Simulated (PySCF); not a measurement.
Gas-phase reaction: 2 CH2CHF + 4 CF4 ⇌ 6 CF3 + C2H6

Method: PySCF energies plus ideal-gas RRHO corrections (1 bar). † marks an energy on the PBE0/def2-TZVP geometry and frequencies; other levels use their own. MP2 freezes the core. 6-31G* has spherical d functions here. Open shells (unrestricted): CF3 (multiplicity 2); the rest are closed-shell singlets. B3LYP is the form with VWN-RPA correlation. MP2 isn't extrapolated to the basis-set limit; its ΔH°(298 K) is 1131.0 kJ in def2-SVP and 1135.6 kJ in def2-TZVPP. The harmonic model lacks anharmonicity and excited electronic states, which grow with temperature; levels with a mode under 35 cm⁻¹ are left out. Internal rotation in C2H6 is treated as a harmonic vibration of one conformer, which makes the entropy rough.

ΔH° and ΔS° at 298 K: B3LYP/6-31G* 1060 kJ, 264 J/K; HF/def2-TZVP† 817 kJ, 264 J/K; MP2/def2-TZVPP† 1136 kJ, 264 J/K; PBE/def2-SVP 1065 kJ, 263 J/K.

### Question
With the heat capacities included, give log10 K (1 bar) at 600, 800, 1400, 1800, 2500 K from B3LYP/6-31G*, HF/def2-TZVP†, MP2/def2-TZVPP†, PBE/def2-SVP.

### Answer
| T (K) | B3LYP/6-31G* | HF/def2-TZVP† | MP2/def2-TZVPP† | PBE/def2-SVP |
|---|---|---|---|---|
| 600 | -78.5 | -57.3 | -85.1 | -79.1 |
| 800 | -55.5 | -39.6 | -60.4 | -56.0 |
| 1400 | -26.0 | -17.0 | -28.9 | -26.4 |
| 1800 | -17.4 | -10.3 | -19.6 | -17.7 |
| 2500 | -8.9 | -3.9 | -10.6 | -9.2 |
